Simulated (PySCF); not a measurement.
Gas-phase reaction: 2 SiCl + 2 CH3SiH3 → (CH3)2SiCl2 + 3 SiH2

Energies from PySCF, thermal terms from the rigid-rotor harmonic-oscillator model, ideal gas at 1 bar. † marks an energy on the PBE0/def2-TZVP geometry and frequencies. MP2 freezes the core. Open shells (unrestricted): SiCl (multiplicity 2, electronic degeneracy 4); the rest are closed-shell singlets. Spin-orbit splitting is ignored; it lowers the true energy and changes the entropy of SiCl. MP2 isn't extrapolated to the basis-set limit; its ΔH°(298 K) is 114.7 kJ in def2-SVP and 108.4 kJ in def2-TZVPP. The harmonic model lacks anharmonicity and excited electronic states, which grow with temperature; levels with a mode under 35 cm⁻¹ are left out. Internal rotation in CH3SiH3, (CH3)2SiCl2 is treated as a harmonic vibration of one conformer, which makes the entropy rough.

ΔH° and ΔS° at 298 K: BLYP/def2-TZVP† 132 kJ, -6 J/K; HF/def2-TZVP† 166 kJ, -6 J/K; MP2/def2-SVP† 115 kJ, -6 J/K; MP2/def2-TZVPP† 108 kJ, -6 J/K; r2SCAN/def2-TZVP† 146 kJ, -6 J/K.

**Question.** With the heat capacities included, give log10 K (1 bar) at 500, 800, 1000, 1800, 2000 K from BLYP/def2-TZVP†, HF/def2-TZVP†, MP2/def2-SVP†, MP2/def2-TZVPP†, r2SCAN/def2-TZVP†.

**Answer.** 
```
T (K)  BLYP/def2-TZVP†  HF/def2-TZVP†  MP2/def2-SVP†  MP2/def2-TZVPP†  r2SCAN/def2-TZVP†
-----  ---------------  -------------  -------------  ---------------  -----------------
500              -14.0          -17.6          -12.2            -11.5              -15.5
800               -8.7          -10.9           -7.6             -7.1               -9.6
1000              -6.9           -8.7           -6.0             -5.7               -7.6
1800              -3.7           -4.7           -3.2             -3.1               -4.2
2000              -3.4           -4.3           -2.9             -2.7               -3.7
```
